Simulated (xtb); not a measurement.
C$_{2}$HF$_{4}$, charge +1, singlet, from a rough starting geometry (a state made from the parent by changing its charge); xtb 6.7.1 with GFN2-xTB.

The xtb input:
```
$ xtb mol.xyz --gfn 2 --chrg 1 --opt vtight --json

# file mol.xyz
7

F      1.39480843    -1.22891609     0.35733904
C      0.84989223    -0.13043874     0.06370957
F      1.67405540     0.76425775    -0.33483471
C     -0.62884193     0.12223243     0.01514201
F     -1.30272387    -0.64885338     0.83382096
F     -0.96641756     1.31456044     0.14191365
H     -0.79549870    -0.24800991    -1.06159684
```

### Question
What does xtb print? Leave out banner, timings and long lists.

### Answer

```
   ID    Z sym.   atoms
    1    9 F      1, 3, 5, 6
    2    6 C      2, 4
    3    1 H      7

           -------------------------------------------------
          |                Calculation Setup                |
           -------------------------------------------------

           -------------------------------------------------
          |                 G F N 2 - x T B                 |
           -------------------------------------------------

          ...................................................
          :                      SETUP                      :
          :.................................................:
          :  # basis functions                  25          :
          :  # atomic orbitals                  25          :
          :  # shells                           13          :
          :  # electrons                        36          :
          :  max. iterations                   250          :
          :  Hamiltonian                  GFN2-xTB          :
          :  restarted?                      false          :
          :  GBSA solvation                  false          :
          :  PC potential                    false          :
          :  electronic temp.          300.0000000     K    :
          :  accuracy                    1.0000000          :
          :  -> integral cutoff          0.2500000E+02      :
          :  -> integral neglect         0.1000000E-07      :
          :  -> SCF convergence          0.1000000E-05 Eh   :
          :  -> wf. convergence          0.1000000E-03 e    :
          :  Broyden damping             0.4000000          :
          :  net charge                          1          :
          :  unpaired electrons                  0          :
          ...................................................

 iter      E             dE          RMSdq      gap      omega  full diag
   1    -23.1377037 -0.231377E+02  0.575E+00    3.73       0.0  T
   2    -23.1775400 -0.398363E-01  0.265E+00    2.06       1.0  T
   3    -23.1806168 -0.307684E-02  0.188E+00    2.42       1.0  T
   4    -23.1863755 -0.575862E-02  0.410E-01    2.00       1.0  T
   5    -23.1867468 -0.371289E-03  0.176E-01    2.20       1.0  T
   6    -23.1868834 -0.136629E-03  0.525E-02    2.17       1.0  T
   7    -23.1868857 -0.233120E-05  0.272E-02    2.15       1.4  T
   8    -23.1868894 -0.373069E-05  0.533E-03    2.16       7.1  T
   9    -23.1868895 -0.824759E-07  0.524E-04    2.16      72.1  T
[...]
         :: total energy             -23.084195983037 Eh    ::
 * total energy  :   -23.0841960 Eh     change       -0.6551204E-10 Eh
 * total energy  :   -23.0885357 Eh     change       -0.4339676E-02 Eh
 * total energy  :   -23.0895751 Eh     change       -0.1039481E-02 Eh
 * total energy  :   -23.0897327 Eh     change       -0.1575607E-03 Eh
 * total energy  :   -23.0897693 Eh     change       -0.3663167E-04 Eh
 * total energy  :   -23.0897740 Eh     change       -0.4710950E-05 Eh
 * total energy  :   -23.0897748 Eh     change       -0.7695846E-06 Eh
 * total energy  :   -23.0897749 Eh     change       -0.1362516E-06 Eh
 * total energy  :   -23.0897750 Eh     change       -0.2630625E-07 Eh
   *** GEOMETRY OPTIMIZATION CONVERGED AFTER 9 ITERATIONS ***
         :: total energy             -23.089774975751 Eh    ::
[...]
             Fermi-level           -0.7132374 Eh          -19.4082 eV

     #   Z          covCN         q      C6AA      α(0)
     1   9 F        0.790     0.091     8.627     3.470
     2   6 C        2.549     0.418    20.032     7.315
     3   9 F        0.790     0.091     8.627     3.469
     4   6 C        3.459     0.313    17.733     6.347
     5   9 F        0.787    -0.085    10.111     3.756
     6   9 F        0.787    -0.085    10.112     3.756
     7   1 H        0.912     0.257     0.851     1.443

 Mol. C6AA /au·bohr⁶  :        469.492451
 Mol. C8AA /au·bohr⁸  :       9943.878956
 Mol. α(0) /au        :         29.556523

Wiberg/Mayer (AO) data.
largest (>0.10) Wiberg bond orders for each atom

 ---------------------------------------------------------------------------
     #   Z sym  total        # sym  WBO       # sym  WBO       # sym  WBO
 ---------------------------------------------------------------------------
     1   9 F    1.544 --     2 C    1.296     3 F    0.135
     2   6 C    3.821 --     3 F    1.296     1 F    1.296     4 C    1.015
     3   9 F    1.544 --     2 C    1.296     1 F    0.135
     4   6 C    3.911 --     6 F    1.024     5 F    1.024     2 C    1.015
                             7 H    0.752
     5   9 F    1.183 --     4 C    1.024
     6   9 F    1.183 --     4 C    1.024
     7   1 H    0.934 --     4 C    0.752
 ---------------------------------------------------------------------------

Topologies differ in total number of bonds
Writing topology from bond orders to xtbtopo.mol

molecular dipole:
                 x           y           z       tot (Debye)
 q only:        0.813      -0.338      -0.592
   full:        0.956      -0.410      -0.733       3.234
molecular quadrupole (traceless):
                xx          xy          yy          xz          yz          zz
 q only:        2.493      -0.035      -1.883       1.902       0.180      -0.610
  q+dip:        2.783      -0.012      -4.255       3.388       1.678       1.472
   full:        2.108       0.104      -3.889       3.250       1.672       1.781

optimized geometry written to: xtbopt.xyz

           -------------------------------------------------
          | TOTAL ENERGY              -23.089774975751 Eh   |
          | GRADIENT NORM               0.000031300293 Eh/α |
          | HOMO-LUMO GAP               2.046682771011 eV   |
           -------------------------------------------------

normal termination of xtb
```
